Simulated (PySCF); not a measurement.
Gas-phase reaction: 2 AlCl + AlF₃ + 4 Cl ⇌ 3 AlCl₂F

Computed with PySCF and rigid-rotor harmonic-oscillator thermochemistry at 1 bar. The comparison is the NASA 1993 polynomial table, which mixes measured and estimated data. After a fit of one offset per element over all species, the range-separated, M06-2X, PBE0/def2-QZVP and CCSD(T)/def2-TZVPP enthalpies, where run, lie to one side of the table for AlCl (-22 kJ/mol): a fault of the table's entry, another state or a shared error of the levels is possible; this was not checked at source. † marks an energy on the PBE0/def2-TZVP geometry and frequencies; other levels use their own. CCSD(T) freezes the core. 6-31G* has spherical d functions here. Open shells (unrestricted): Cl (multiplicity 2, electronic degeneracy 6); the rest are closed-shell singlets. Spin-orbit splitting is ignored; it lowers the true energy and changes the entropy of Cl. B3LYP is the form with VWN-RPA correlation. CCSD(T) isn't extrapolated to the basis-set limit; its ΔH°(298 K) is -1449.7 kJ in def2-SVP and -1515.3 kJ in def2-TZVPP. The harmonic model lacks anharmonicity and excited electronic states, which grow with temperature; levels with a mode under 35 cm⁻¹ are left out. The table's entry may be an old estimate for AlCl, AlF₃, AlCl₂F (not checked at source).

ΔH° and ΔS° at 298 K: table -1545 kJ, -459 J/K; B3LYP/6-31G* -1446 kJ, -474 J/K; B3LYP/def2-TZVP† -1480 kJ, -474 J/K; BLYP/def2-TZVP† -1445 kJ, -474 J/K; CCSD(T)/def2-TZVPP† -1515 kJ, -474 J/K.

Q: With the heat capacities included, give log10 K at 500, 600, 1000, 1800, 2500 K for each.

A: 
```json
[
 {"T (K)": "500", "table": "137.4", "B3LYP/6-31G*": "126.3", "B3LYP/def2-TZVP†": "129.8", "BLYP/def2-TZVP†": "126.2", "CCSD(T)/def2-TZVPP†": "133.5"},
 {"T (K)": "600", "table": "110.5", "B3LYP/6-31G*": "101.1", "B3LYP/def2-TZVP†": "104.0", "BLYP/def2-TZVP†": "101.0", "CCSD(T)/def2-TZVPP†": "107.1"},
 {"T (K)": "1000", "table": "56.5", "B3LYP/6-31G*": "50.7", "B3LYP/def2-TZVP†": "52.5", "BLYP/def2-TZVP†": "50.7", "CCSD(T)/def2-TZVPP†": "54.4"},
 {"T (K)": "1800", "table": "20.6", "B3LYP/6-31G*": "17.3", "B3LYP/def2-TZVP†": "18.2", "BLYP/def2-TZVP†": "17.2", "CCSD(T)/def2-TZVPP†": "19.3"},
 {"T (K)": "2500", "table": "8.0", "B3LYP/6-31G*": "5.6", "B3LYP/def2-TZVP†": "6.3", "BLYP/def2-TZVP†": "5.6", "CCSD(T)/def2-TZVPP†": "7.0"}
]
```
Ten kJ in ΔG° is worth 1.04 decades in K at 500 K and 0.21 at 2500 K. Holding ΔH° and ΔS° at their 298 K values would give 8.3 (table), 5.5 (B3LYP/6-31G*), 6.2 (B3LYP/def2-TZVP†) at 2500 K.
